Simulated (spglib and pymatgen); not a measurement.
Space group P-62m (No. 189); a = b = 7.5629 Å, c = 3.9356 Å, α = β = 90.00°, γ = 120.00°

```
atom  site  symmetry       x       y       z
----  ----  --------  ------  ------  ------
Tb      3f       m2m  0.0000  0.5958  0.0000
Cd      3g       m2m  0.7433  0.7433  0.5000
Pd      2d      -6..  0.3333  0.6667  0.5000
Pd      1a      -62m  0.0000  0.0000  0.0000
```

**Question.** Which lines does a powder of this crystal give with Co Kα radiation (λ = 1.79026 Å)?

**Answer.** Simulated powder pattern, Co Kα, λ = 1.79026 Å (kinematic, ideal powder, no thermal factors, no anomalous dispersion; the 30 strongest lines at most, above 1 %, up to 2θ = 90°):

```csv
2θ (°),d (Å),I/Imax (%),hkl
27.39,3.781,2.4,(1 1 -2 0)
31.73,3.275,5.6,(2 0 -2 0)
38.33,2.727,100,(1 1 -2 1)
41.66,2.517,82,(2 0 -2 1)
42.40,2.476,44,(2 1 -3 0)
48.41,2.183,36,(3 0 -3 0)
50.58,2.095,21,(2 1 -3 1)
54.12,1.968,23,(0002)
56.51,1.891,3.1,(2 2 -4 0)
59.05,1.817,12,(3 1 -4 0)
63.37,1.704,3.5,(2 2 -4 1)
64.11,1.687,1.7,(2 0 -2 2)
65.74,1.649,15,(3 1 -4 1)
66.28,1.637,1.9,(4 0 -4 0)
71.06,1.540,19,(2 1 -3 2)
72.61,1.512,1.8,(4 0 -4 1)
73.13,1.503,2.8,(3 2 -5 0)
75.53,1.462,19,(3 0 -3 2)
77.55,1.429,3.7,(4 1 -5 0)
79.24,1.404,29,(3 2 -5 1)
82.08,1.363,2.1,(2 2 -4 2)
83.57,1.343,5.0,(4 1 -5 1)
84.23,1.335,9.2,(3 1 -4 2)
86.21,1.310,4.4,(5 0 -5 0)
```

Structure: Materials Project mp-1208303, relaxed with DFT. (spglib and pymatgen; tolerance 0.01 Å.)
